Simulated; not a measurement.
A user runs the program on a (101) slab of InPd (cut from a parent of space group no. 221; 6 atoms in the cell) and asks whether the run is sound. The aim is a self-consistent single point with DFT, PBE, plane waves, PAW files.

Cell that was meant: a = 3.2208 Å, b = 4.5550 Å, c = 20.6271 Å, α = 90.00°, β = 90.00°, γ = 90.00°.

Part of the input:

Input for the program:
```yaml
  lattice:
    - [3.22083900, 0.00000000, 0.00000000]
    - [0.00000000, 4.55495400, 0.00000000]
    - [0.00000000, 0.00000000, 9.12711200]
  atoms:
    - { symbol: In, position: [0.00000000, 0.75000000, 0.24651800] }
    - { symbol: In, position: [0.00000000, 0.25000000, 0.49999500] }
    - { symbol: In, position: [0.00000000, 0.75000000, 0.75348200] }
    - { symbol: Pd, position: [0.50000000, 0.25000000, 0.24651800] }
    - { symbol: Pd, position: [0.50000000, 0.75000000, 0.49999500] }
    - { symbol: Pd, position: [0.50000000, 0.25000000, 0.75348200] }
kpoints:
  mp_grid: { grid: [10, 7, 1] }
hamiltonian:
```

Log, with long lists cut:

```
WARN basis.ecutwfc = 420 eV, the default
WARN dft: RAYON_NUM_THREADS=1 ignored (pool sized by the plan → 1); use --threads N
   [... lines left out ...]
Bands: 56, of which v1, the nominal top of the filled ones, is band 47 counted from 1 (46 counted from 0)
Symmetry: 4 space group operations
Space group: Pmm2 (ITA 25), of the structure as read, at distance tolerance 5.1e-5 Å
k-points: 24 of 70
Initial density: superposition of atomic densities (neutral atoms: chi_scale 0, normalization atom)
Initial wavefunctions: pseudopotential atomic-orbital guess
Eigensolver: davidson
Functional: x = pbe(κ = 0.804, μ = 0.2195149727645171), c = pbe(β = 0.06672455060314922)
SCF iter   1: F=—  HF=-37718.541939 eV  |F-HF|=—  |Δ(HF+E_count)|=         —  Δρ=1.18e-1  dr2=2.53e1  ethr=3.10e-3  p=-0.000 e·Å  D=-1.22e-6 V/Å  ΔV_dip=0.00 eV  dr2_dipole=5.26e-8  V_vac-E_F(+/−)=-1.98/-0.37 eV  ⟨swp⟩=6.9  Hψ=5084  notcnv=0  defer=7
all-band conjugate gradients solve this SCF's bands
efield: sawtooth ramp at fractional position 0.9500 (placed from the atoms, in the widest stretch of the axis that holds none …
   [... lines left out ...]
WARN: efield: at this solve's end the planar-averaged density reaches 2.82e-1 e/Å³ inside the ramp window [0.8404, 0.1596] (bound 1e-5 e/Å³) …
SCF 1 converged in 9 iterations: F = -37714.204631 eV  dr2 = 5.44e-8
Stability not checked (fill_not_monotonic)
Free energy (F): -37714.204631 eV
Internal energy: -37714.204702 eV  (E = F + TS)
E sigma→0 (E₀):  -37714.204649 eV
Entropy (-TS):   0.000071 eV (0.012 meV/atom)
Fermi energy:    11.955913 eV
Dipole field:    D = -0.000008 V/Å  (p = -0.000006 e·Å, saw-weighted, corrected)
Work function:   Φ+ = withheld (plateau slope 2.3e1 eV/Å)   Φ− = withheld (plateau slope 2.3e1 eV/Å)
   [... lines left out ...]
Levels:          The Fermi level and band energies are counted from a zero that moves with the ramp; work functions are not
   [... lines left out ...]
--- Forces (eV/Å), atoms counted from 1 ---
  atom   1  In     0.00000000    -0.00000000    -0.95041318
  atom   2  In     0.00000000     0.00000000     0.00036422
  atom   3  In     0.00000000     0.00000000     0.95010069
  atom   4  Pd     0.00000000    -0.00000000    -0.00732341
  atom   5  Pd     0.00000000     0.00000000     0.00023908
  atom   6  Pd     0.00000000     0.00000000     0.00705208
```

Can these results be used? Check the input.

The run is not sound. The fault is too little vacuum between periodic images. Layers that are a few Å apart interact, so the cell no longer models an isolated surface or sheet. To fix it, widen the vacuum. The run converged in 9 iterations without an error; against the sound input the free energy goes down by 50.5 meV/atom and the largest force goes from 0.880 to 0.950 eV/Å.

The sound input it was made from differs as follows (other fixes are possible):
```diff
-    - [0.00000000, 0.00000000, 9.12711200]
+    - [0.00000000, 0.00000000, 20.62710000]
-    - { symbol: In, position: [0.00000000, 0.75000000, 0.24651800] }
-    - { symbol: In, position: [0.00000000, 0.25000000, 0.49999500] }
-    - { symbol: In, position: [0.00000000, 0.75000000, 0.75348200] }
-    - { symbol: Pd, position: [0.50000000, 0.25000000, 0.24651800] }
-    - { symbol: Pd, position: [0.50000000, 0.75000000, 0.49999500] }
-    - { symbol: Pd, position: [0.50000000, 0.25000000, 0.75348200] }
+    - { symbol: In, position: [0.00000000, 0.75000000, 0.38783900] }
+    - { symbol: In, position: [0.00000000, 0.25000000, 0.49999800] }
+    - { symbol: In, position: [0.00000000, 0.75000000, 0.61216100] }
+    - { symbol: Pd, position: [0.50000000, 0.25000000, 0.38783900] }
+    - { symbol: Pd, position: [0.50000000, 0.75000000, 0.49999800] }
+    - { symbol: Pd, position: [0.50000000, 0.25000000, 0.61216100] }
```

With that input, the run converged in 11 iterations: free energy E − TS (on the zero of these files) -37713.9018 eV; Fermi level (on the code's own zero) 2.75 eV; largest force (vector length) 0.880 eV/Å (DFT, PBE, plane waves, PAW files).

On the sound input: the starting cell comes from a database of computed structures (which also holds hypothetical and non-ambient phases and stackings), without a prior relaxation at this level. The slab is cut from that crystal, and its faces are unrelaxed. Its lattice was rescaled in the plane by a random factor within 2.5 % of one. Spin polarisation is off.
